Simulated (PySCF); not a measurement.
Heteroatom series: benzo-fused heterole. Gas-phase values, no solvent. Strings in code marks are SMILES.

All values below come from PBE0-D3(BJ)/def2-TZVP // PBE0-D3(BJ)/def2-SVP in PySCF. Excitations are Tamm–Dancoff values on a coarser integration grid. The basis has no diffuse functions, so Rydberg states are missing or too high.

A: E = [GeH2] (`c1[c]2[GeH2][CH]=Cc2ccc1`)
B: E = B(C) (`CB1C=Cc2ccccc21`)
C: E = [BH] (`C1Bc2ccccc2C=1`)
D: E = [Si](F)(F) (`c1cc2c(cc1)[Si](F)(F)C=C2`)
E: E = [NH] (`c1ccc2[nH]ccc2c1`)
F: E = S(=O)(=O) (`O=S1(=O)C=Cc2ccccc21`)

Problem. Pick the species with the lowest T1 excitation (TDA).

Solution. C (1.90 eV); next is B (2.07 eV).
